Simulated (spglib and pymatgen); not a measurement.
This cell was written in a non-standard basis with a shifted origin.

```cif
data_CdCsN3O6
_chemical_formula_sum 'Cd1 Cs1 N3 O6'
_space_group_name_H-M_alt 'P 1'
_space_group_IT_number 1
_cell_length_a 5.58508
_cell_length_b 7.91986
_cell_length_c 9.69110
_cell_angle_alpha 144.809
_cell_angle_beta 125.630
_cell_angle_gamma 44.845
loop_
_space_group_symop_operation_xyz
  'x, y, z'
loop_
_atom_site_label
_atom_site_type_symbol
_atom_site_fract_x
_atom_site_fract_y
_atom_site_fract_z
_atom_site_occupancy
Cd1 Cd 0.85532 0.02781 0.22842 1
Cs1 Cs 0.78534 0.02781 0.69343 1
N1 N 0.37936 0.43336 0.18046 1
N2 N 0.35385 0.05332 0.20597 1
N3 N 0.78491 0.59675 0.77491 1
O1 O 0.43073 0.56955 0.18391 1
O2 O 0.25100 0.85258 0.00735 1
O3 O 0.22456 0.23398 0.39008 1
O4 O 0.97247 0.27990 0.64217 1
O5 O 0.58841 0.69040 0.66994 1
O6 O 0.07577 0.54045 0.18258 1
```

Q: What is the symmetry of this crystal? Give space group, standard cell and sites.

A: Trigonal, point group 3, Pearson symbol hR11; the primitive cell holds 11 atoms. Sites, in one of the equivalent choices of origin:

Space group R3, hexagonal axes (No. 146); a = 7.9199 Å, b = 7.9199 Å, c = 9.6211 Å, α = 90.00°, β = 90.00°, γ = 120.00°

```
atom  site  symmetry       x       y       z
----  ----  --------  ------  ------  ------
Cs      3a        3.  0.0000  0.0000  0.4453
Cd      3a        3.  0.0000  0.0000  0.9803
N       9b         1  0.3878  0.2067  0.1390
O       9b         1  0.3833  0.1040  0.0385
O       9b         1  0.2368  0.2215  0.1572
```

Coordinates from mp-6628 of the Materials Project (computed, not measured). (spglib and pymatgen; tolerance 0.01 Å.)
